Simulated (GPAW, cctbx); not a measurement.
## MgZn3O4: the scripts behind a bonding study

Short scripts, each with its output. The cell is our own: ordered rocksalt alloy in the eight-atom cube, 3 of 4 Mg sites given to Zn.

## 1. Build the all-electron density and subtract free atoms

```text
cell
1.0
     4.311500000    0.000000000    0.000000000
     0.000000000    4.311500000    0.000000000
     0.000000000    0.000000000    4.311500000
Zn Mg O
3 1 4
Direct
0.000000000 0.000000000 0.500000000
0.000000000 0.500000000 0.000000000
0.500000000 0.000000000 0.000000000
0.500000000 0.500000000 0.500000000
0.500000000 0.000000000 0.500000000
0.500000000 0.500000000 0.000000000
0.000000000 0.000000000 0.000000000
0.000000000 0.500000000 0.500000000
```

```python
import numpy as np
from ase.io import read
from ase.units import Bohr
from gpaw import GPAW, PW, FermiDirac
from gpaw.calculator import GPAW as OldGPAW
from gpaw.mpi import serial_comm, world
from scipy.special import erfc
from scipy.spatial import cKDTree

atoms = read("cell.vasp")
atoms.calc = GPAW(mode=PW(600), xc="PBE", kpts={"size": (5, 5, 5), "gamma": True},
                 occupations=FermiDirac(0.02), maxiter=160, symmetry={"tolerance": 1e-5}, txt="scf.txt")
atoms.get_potential_energy()
rho = atoms.calc.get_all_electron_density(gridrefinement=2)
moments = atoms.get_magnetic_moments() if atoms.calc.get_number_of_spins() == 2 else np.zeros(len(atoms))
total = atoms.get_magnetic_moment() if moments.any() else 0.0
if world.rank == 0:
    free = OldGPAW(mode=PW(600), xc="PBE", txt=None, communicator=serial_comm)
    neutral = atoms.copy()
    neutral.set_initial_magnetic_moments(None)
    free.initialize(neutral)
    free.set_positions(neutral)
    drho = rho - free.get_all_electron_density(gridrefinement=2)
    # GPAW starts from confined atoms: exchange their smooth part for that of the datasets' free atoms
    h = np.stack(np.meshgrid(*[np.fft.fftfreq(n, 1 / n) for n in drho.shape], indexing="ij"), -1)
    gabs = np.linalg.norm(h @ atoms.cell.reciprocal(), axis=-1)
    tails = np.fft.fftn(free.get_pseudo_density(gridrefinement=2))
    g, form, v0 = np.linspace(0, gabs.max(), 1500), {}, 0
    for e in set(atoms.symbols):
        idx = atoms.symbols.search(e)
        d = free.setups[idx[0]].data
        r, w = d.rgd.r_g * Bohr, d.rgd.r_g**2 * d.rgd.dr_g
        j0 = np.sinc(2 * g[:, None] * r)
        smooth = sum(f * p**2 for f, p in zip(d.f_j, d.phit_jg)) + np.sqrt(4 * np.pi) * d.nct_g
        full = sum(f * p**2 for f, p in zip(d.f_j, d.phi_jg)) + np.sqrt(4 * np.pi) * d.nc_g
        phase = sum(np.exp(-2j * np.pi * h @ s) for s in atoms.get_scaled_positions()[idx])
        tails -= np.interp(gabs, g, j0 @ (smooth * w)) * phase * drho.size / atoms.get_volume()
        form[e] = j0 @ (full * w)
        v0 += 2 * np.pi / 3 * 14.3996 * (full * w * r**2).sum() * len(idx)  # V A^3
    tails *= 0.5 * erfc((gabs - 1.8) / 0.25)  # the tails differ at long wavelengths alone
    drho += np.fft.ifftn(tails).real  # crystal minus superposed spherical free atoms
    np.save("drho.npy", drho)
    dv = atoms.get_volume() / drho.size
    print("grid", drho.shape, " electrons %.3f" % (rho.sum() * dv), " moved by bonding %.3f e" % (abs(drho).sum() * dv / 2))
    pts = np.indices(drho.shape).reshape(3, -1).T / drho.shape @ atoms.cell
    shifts = (np.indices((3, 3, 3)).reshape(3, -1).T - 1) @ atoms.cell
    images = (atoms.positions[None] + shifts[:, None]).reshape(-1, 3)
    dist, idx = cKDTree(images).query(pts, k=4)
    out = drho.ravel()[dist[:, 0] > 0.5]
    print("deformation density beyond 0.5 A of the nuclei: max %.3f, min %.3f e/A^3" % (out.max(), out.min()))
    tie = dist < dist[:, :1] + 1e-4
    q = -np.bincount((idx % len(atoms))[tie], (drho.ravel()[:, None] / tie.sum(1, keepdims=True) * tie)[tie], len(atoms)) * dv
    print("atom        x       y       z   Voronoi charge  moment")
    for a, s, c, m in zip(atoms, atoms.get_scaled_positions(), q, moments):
        print("%-2s%-3d %7.4f %7.4f %7.4f %10.3f %10.2f" % (a.symbol, a.index + 1, *s, c, m))
    np.savez("free.npz", g=g, **form)
    print("mean inner potential of superposed free atoms %.3f V" % (v0 / atoms.get_volume()))
    print("total magnetic moment %.3f muB" % total)
```

```console
$ OMP_NUM_THREADS=1 mpirun -n 4 gpaw python run.py > gpaw.log
```

```text
grid (50, 50, 50)  electrons 134.000  moved by bonding 1.997 e
deformation density beyond 0.5 A of the nuclei: max 0.231, min -0.091 e/A^3
atom        x       y       z   Voronoi charge  moment
Zn1    0.0000  0.0000  0.5000      0.435       0.00
Zn2    0.0000  0.5000  0.0000      0.435       0.00
Zn3    0.5000  0.0000  0.0000      0.435       0.00
Mg4    0.5000  0.5000  0.5000      0.322       0.00
O 5    0.5000  0.0000  0.5000     -0.415       0.00
O 6    0.5000  0.5000  0.0000     -0.415       0.00
O 7    0.0000  0.0000  0.0000     -0.381       0.00
O 8    0.0000  0.5000  0.5000     -0.415       0.00
mean inner potential of superposed free atoms 18.387 V
total magnetic moment 0.000 muB
```

Time: 21 s on 4 cores of Arm Neoverse V2 (shared host), peak memory 0.88 GiB.

## 2. Fourier-transform the difference

```python
from cctbx import adptbx, crystal, miller, xray
from cctbx.eltbx import tiny_pse
import numpy as np

cs = crystal.symmetry(unit_cell=(4.3115, 4.3115, 4.3115, 90, 90, 90), space_group_symbol='Hall: -P 4 2 3')  # Pm-3m
atoms = [  # label, site, U (iso, or U11 U22 U33 U12 U13 U23 in A^2), occupancy
    ("Zn1", (0, 0, 0.5), 0.0000, 1),
    ("Mg1", (0.5, 0.5, 0.5), 0.0000, 1),
    ("O1", (0.5, 0, 0.5), 0.0000, 1),
    ("O2", (0, 0, 0), 0.0000, 1),
]
xs = xray.structure(crystal_symmetry=cs)
for label, site, u, occ in atoms:
    u = adptbx.u_cif_as_u_star(cs.unit_cell(), u) if isinstance(u, tuple) else u
    xs.add_scatterer(xray.scatterer(label, site=site, u=u, occupancy=occ))
xs.scattering_type_registry(table="wk1995")
drho = np.load("drho.npy")
T = np.array([[1, 0, 0], [0, 1, 0], [0, 0, 1]])  # conventional axes in terms of the primitive ones
dF = np.fft.ifftn(drho) * 80.14661  # electrons a conventional cell, indexed by primitive hkl
ms = miller.build_set(cs, anomalous_flag=False, d_min=0.9).sort("resolution")
iam = ms.structure_factors_from_scatterers(xs, algorithm="direct").f_calc()
p1 = xs.expand_to_p1()
z = np.array([tiny_pse.table(sc.scattering_type).atomic_number() for sc in p1.scatterers()])
x = np.array(p1.sites_frac())
free = np.load("free.npz")
print("static structure factors of the conventional cell: F in electrons, V (Mott-Bethe) in volts")
print("   h  k  l      d  |F| table  |F| free   |F| DFT   change   |V| free  |V| DFT  change %")
for h, d, table in list(zip(ms.indices(), ms.d_spacings().data(), iam.data()))[:26]:
    df = dF[tuple(np.rint(np.linalg.solve(T, h)).astype(int))]
    phase = np.exp(2j * np.pi * x @ h)
    f = sum(np.interp(1 / d, free["g"], free[sc.scattering_type]) * p for sc, p in zip(p1.scatterers(), phase))
    fz = (z * phase).sum()
    c = 14.3996 * d * d / (np.pi * cs.unit_cell().volume())
    v0, v1 = abs(fz - f) * c, abs(fz - f - df) * c
    print("%4d%3d%3d %7.4f %9.3f %9.3f %9.3f %8.3f %9.3f %8.3f %8s" % (h + (d, abs(table), abs(f), abs(f + df), abs(f + df) - abs(f), v0, v1, "%.1f" % (100 * (v1 / v0 - 1)) if v0 > 0.02 else "-")))
```

```console
$ python run.py
```

```text
static structure factors of the conventional cell: F in electrons, V (Mott-Bethe) in volts
   h  k  l      d  |F| table  |F| free   |F| DFT   change   |V| free  |V| DFT  change %
   0  1  0  4.3115    17.230    17.213    17.082   -0.131     0.836    0.976     16.7
   0  1  1  3.0487    16.327    16.293    16.243   -0.051     0.907    0.934      3.0
   1  1  1  2.4892    59.035    58.945    57.623   -1.321     3.918    4.386     12.0
   0  2  0  2.1557    98.073    97.587    98.498    0.911     9.678    9.435     -2.5
   0  2  1  1.9282    14.199    14.088    14.114    0.026     0.832    0.826     -0.7
   1  2  1  1.7602    13.640    13.526    13.608    0.082     0.793    0.778     -1.8
   0  2  2  1.5243    81.342    80.918    81.184    0.266     7.054    7.019     -0.5
   1  2  2  1.4372    12.253    12.169    12.255    0.086     0.689    0.679     -1.5
   0  3  0  1.4372    12.253    12.169    12.112   -0.057     0.689    0.696      1.0
   0  3  1  1.3634    11.867    11.797    11.794   -0.004     0.659    0.660      0.1
   1  3  1  1.3000    47.506    47.203    47.523    0.320     2.203    2.172     -1.4
   2  2  2  1.2446    70.219    70.011    70.078    0.067     5.669    5.663     -0.1
   0  3  2  1.1958    10.881    10.846    10.856    0.009     0.585    0.584     -0.1
   1  3  2  1.1523    10.600    10.573    10.614    0.042     0.564    0.561     -0.6
   0  4  0  1.0779    62.184    62.108    62.273    0.165     4.777    4.766     -0.2
   2  3  2  1.0457     9.863     9.852     9.877    0.024     0.510    0.508     -0.3
   0  4  1  1.0457     9.863     9.852     9.922    0.070     0.510    0.505     -0.9
   1  4  1  1.0162     9.647     9.640     9.734    0.094     0.494    0.488     -1.1
   0  3  3  1.0162     9.647     9.640     9.643    0.003     0.494    0.494     -0.0
   1  3  3  0.9891    38.991    38.869    39.030    0.161     1.742    1.733     -0.5
   0  4  2  0.9641    56.095    56.090    56.161    0.072     4.141    4.137     -0.1
   1  4  2  0.9408     9.071     9.071     9.129    0.058     0.452    0.449     -0.6
   2  3  3  0.9192     8.900     8.901     8.917    0.016     0.440    0.439     -0.2
```

Time: 0.27 s on 1 core of Arm Neoverse V2 (shared host), peak memory 0.08 GiB.

[Outputs are excerpts: Python notices, other lines and further rows are left out; steps that failed or that the build refused (PBEsol, TPSS) are not shown.]

[Logs are printed without paths, hosts, clocks, repeated set-up lines and the standing remarks that a program may print on its own settings, such as how far it seeks lower states.]
